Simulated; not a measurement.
These are frozen-core CCSD(T)/cc-pVTZ // B3LYP-D3(BJ)/def2-TZVP values and carry that method's errors.

Input for the program:
```yaml
crystal:
  periodic: [false, false, false]
  atoms:
    - { symbol: O, position_ang: [-1.858316, -0.853218, -1.214648] }
    - { symbol: C, position_ang: [-1.510746, 0.134555, -0.601295] }
    - { symbol: C, position_ang: [-0.165201, 0.384848, -0.088836] }
    - { symbol: C, position_ang: [0.817619, -0.509277, -0.275] }
    - { symbol: O, position_ang: [2.087006, -0.405367, 0.13991] }
    - { symbol: H, position_ang: [-2.240486, 0.941473, -0.38803] }
    - { symbol: H, position_ang: [0.012952, 1.312846, 0.444788] }
    - { symbol: H, position_ang: [0.636882, -1.434126, -0.80781] }
    - { symbol: H, position_ang: [2.220281, 0.428262, 0.611561] }
basis:
  gaussian: { orbitals: cc-pVTZ }
correlation:
  method: ccsd_t
```

Output:

```
WARN dft: RAYON_NUM_THREADS=2 ignored (pool sized by the plan → 2); use --threads N
Functional definition: HF
1212 factors; integrals over basis functions are off by at most 8.0e-4 eV
mean field evaluation 1: about -7226.3470 eV, gradient 4.3e1 eV
mean field evaluation 2: about -7226.6454 eV, gradient 4.3e1 eV
mean field evaluation 4: about -7230.6689 eV, gradient 5.4e0 eV
mean field evaluation 8: about -7230.7744 eV, gradient 6.1e-1 eV
mean field evaluation 16: about -7230.7778 eV, gradient 2.7e-6 eV
mean field -7230.77778626 eV, -265.7261824479 hartree, gradient 2.6e-6 eV, S^2 0.000000; 0 other end points of the search recorded, 0 dependent functions left out
5 core orbitals not correlated
reference -7230.77778626 eV, -265.7261824479 hartree; 14, 14 occupied and 187, 187 virtual orbitals, 1212 factors
second order -25.64122831 eV of doubles, -0.00000000 eV of singles
cycle   1  -25.29476205 eV  change    3.5e-1 eV  update   1.2e-1
cycle   2  -25.95556395 eV  change   -6.6e-1 eV  update   4.1e-2
cycle   3  -26.13560204 eV  change   -1.8e-1 eV  update   2.2e-2
cycle   4  -26.11770874 eV  change    1.8e-2 eV  update   6.6e-3
cycle   5  -26.11251332 eV  change    5.2e-3 eV  update   3.2e-3
cycle   6  -26.11473718 eV  change   -2.2e-3 eV  update   1.2e-3
cycle   7  -26.11460752 eV  change    1.3e-4 eV  update   4.9e-4
cycle   8  -26.11427852 eV  change    3.3e-4 eV  update   2.3e-4
cycle   9  -26.11440977 eV  change   -1.3e-4 eV  update   8.9e-5
cycle  10  -26.11448826 eV  change   -7.8e-5 eV  update   4.3e-5
cycle  11  -26.11443617 eV  change    5.2e-5 eV  update   1.7e-5
cycle  12  -26.11445790 eV  change   -2.2e-5 eV  update   7.5e-6
perturbative correction -1.17928431 eV, -0.0433378990 hartree
Total energy: -7258.07152847 eV, -266.7292089738 hartree
```

Cost: roughly 2.9 core-minutes.
